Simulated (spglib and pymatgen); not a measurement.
Space group I4₁/amd, origin choice 1 (No. 141); a = b = 4.3330 Å, c = 13.5367 Å, α = β = γ = 90.00°

```tsv
atom	site	symmetry	x	y	z
Pr	4a	-4m2	0.0000	0.0000	0.0000
Si	8e	2mm.	0.0000	0.0000	0.4140
```

In the conventional cell, repeated periodically, the Si atom at (0.0000, 0.0000, 0.4140) of the first cell is replaced by Sc; no atom relaxes.

Problem. Which space group has the crystal after this change?

Solution. Orthorhombic, point group mm2 (order 4, from 16), Pearson symbol oP12. Geometry alone; nothing is said of energy. Sites in one of the equivalent settings:

Space group Pmm2 (No. 25); a = b = 4.333 Å, c = 13.537 Å, α = β = γ = 90.00°

```
atom  site  symmetry       x       y       z
----  ----  --------  ------  ------  ------
Pr      1a       mm2  0.0000  0.0000  0.0000
Pr      1b       mm2  0.0000  0.5000  0.2500
Si      1c       mm2  0.5000  0.0000  0.3360
Si      1d       mm2  0.5000  0.5000  0.0860
Sc      1a       mm2  0.0000  0.0000  0.4140
Si      1c       mm2  0.5000  0.0000  0.1640
Pr      1d       mm2  0.5000  0.5000  0.5000
Pr      1c       mm2  0.5000  0.0000  0.7500
Si      1b       mm2  0.0000  0.5000  0.8360
Si      1a       mm2  0.0000  0.0000  0.5860
Si      1d       mm2  0.5000  0.5000  0.9140
Si      1b       mm2  0.0000  0.5000  0.6640
```

Coordinates from mp-27760 of the Materials Project (computed, not measured). Analysis: spglib and pymatgen, 0.01 Å.
